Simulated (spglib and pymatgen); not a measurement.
# KIn₉Ni₂: a form to analyse

Space group P6/mmm (No. 191); a = 8.842 Å, b = 8.842 Å, c = 4.365 Å, α = 90.00°, β = 90.00°, γ = 120.00°

```json
[
 {"atom": "K", "site": "1a", "symmetry": "6/mmm", "x": "0.0000", "y": "0.0000", "z": "0.0000"},
 {"atom": "In", "site": "6m", "symmetry": "mm2", "x": "0.2081", "y": "0.4163", "z": "0.5000"},
 {"atom": "In", "site": "3f", "symmetry": "mmm", "x": "0.0000", "y": "0.5000", "z": "0.0000"},
 {"atom": "Ni", "site": "2c", "symmetry": "-6m2", "x": "0.3333", "y": "0.6667", "z": "0.0000"}
]
```

**Question.** Which reflections appear in the electron diffraction pattern down [001]?

**Answer.** one of each Friedel pair, out to 0.39 1/Å (kinematic intensities, thin crystal, no double diffraction; above 0.5 % of the strongest):

| hkl | g (1/Å) | d (Å) | I (%) |
|---|---|---|---|
| 100 | 0.131 | 7.657 | 18 |
| 1 -1 0 | 0.131 | 7.657 | 18 |
| 010 | 0.131 | 7.657 | 18 |
| 200 | 0.261 | 3.829 | 1.1 |
| 2 -2 0 | 0.261 | 3.829 | 1.1 |
| 020 | 0.261 | 3.829 | 1.1 |
| 3 -1 0 | 0.346 | 2.894 | 18 |
| 3 -2 0 | 0.346 | 2.894 | 18 |
| 210 | 0.346 | 2.894 | 18 |
| 2 -3 0 | 0.346 | 2.894 | 18 |
| 120 | 0.346 | 2.894 | 18 |
| 1 -3 0 | 0.346 | 2.894 | 18 |
| 300 | 0.392 | 2.552 | 11 |
| 3 -3 0 | 0.392 | 2.552 | 11 |
| 030 | 0.392 | 2.552 | 11 |

Coordinates from mp-569886 of the Materials Project (computed, not measured). Analysis: spglib and pymatgen, 0.01 Å.
